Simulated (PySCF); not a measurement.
Gas-phase reaction: 3 CH₃CHF₂ = C₂F₄ + 3 H₂ + 2 CH₂CHF

Computed with PySCF and rigid-rotor harmonic-oscillator thermochemistry at 1 bar. † marks an energy on the PBE0/def2-TZVP geometry and frequencies; other levels use their own. CCSD(T) freezes the core. 6-31G* has spherical d functions here. All species are closed-shell singlets. B3LYP is the form with VWN-RPA correlation. CCSD(T) isn't extrapolated to the basis-set limit; its ΔH°(298 K) is 572.3 kJ in def2-SVP and 557.5 kJ in def2-TZVPP. The harmonic model lacks anharmonicity and excited electronic states, which grow with temperature; levels with a mode under 35 cm⁻¹ are left out. Internal rotation in CH₃CHF₂ is treated as a harmonic vibration of one conformer, which makes the entropy rough.

| level | ΔE electronic, kJ | ΔH°(298 K), kJ | ΔS°(298 K), J/K | ΔG°(1400 K), kJ |
|---|---|---|---|---|
| B3LYP/def2-TZVP† | 599 | 514 | 351 | -16 |
| BLYP/def2-TZVP† | 540 | 455 | 351 | -75 |
| CCSD(T)/def2-TZVPP† | 643 | 557 | 351 | 27 |
| HF/6-31G* | 717 | 621 | 351 | 85 |
| PBE0/def2-SVP† | 688 | 603 | 351 | 73 |
| PBE0/def2-TZVP | 660 | 575 | 351 | 44 |
| ωB97M-V/def2-TZVP† | 643 | 558 | 351 | 28 |
| ωB97X-V/def2-TZVP† | 669 | 584 | 351 | 54 |
ΔH° is lowest at BLYP/def2-TZVP† and highest at HF/6-31G*. No reference value is set beside these.
